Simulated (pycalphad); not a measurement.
Computed with pycalphad from the COST 507 light-alloy database (1999), at 1 atm. These are 1990s assessments: newer ones move some temperatures and phases. Not assessed as a whole: an extrapolation from subsystems, which can miss ternary compounds. Amounts are mole fractions of atoms. Kinetics are ignored, which matters at the lower temperatures.

Task: Give the equilibrium state of Al-0.8259Mg-1.488Li-26.71Cu (wt.%) at 370 K.

Result: FCC_A1, fraction 0.552, with 0.06 Mg, 0.02 Li, <0.01 Cu wt.%; ALCULI_TB, fraction 0.220, with no Mg, 1.5 Li, 54.8 Cu wt.%; ALCULI_T1, fraction 0.188, with no Mg, 5.6 Li, 51.1 Cu wt.%; SPHASE, fraction 0.040, with 17.1 Mg, no Li, 44.8 Cu wt.%.

Task: Give the equilibrium state of Al-0.8259Mg-1.488Li-26.71Cu (wt.%) at 810 K.

Result: LIQUID, fraction 0.850, with 0.91 Mg, 1.5 Li, 30.2 Cu wt.%; FCC_A1, fraction 0.150, with 0.29 Mg, 1.1 Li, 4.1 Cu wt.%.

Database names, with the compositions (at.%) that they take in these runs: ALCULI_TB: Al 60 Cu 32 Li 8; ALCULI_T1: Al 50 Li 25 Cu 25; SPHASE: Al 50 Mg 25 Cu 25. FCC_A1 is fcc. An entry "none" or "no" means that the model of the phase leaves that element out.
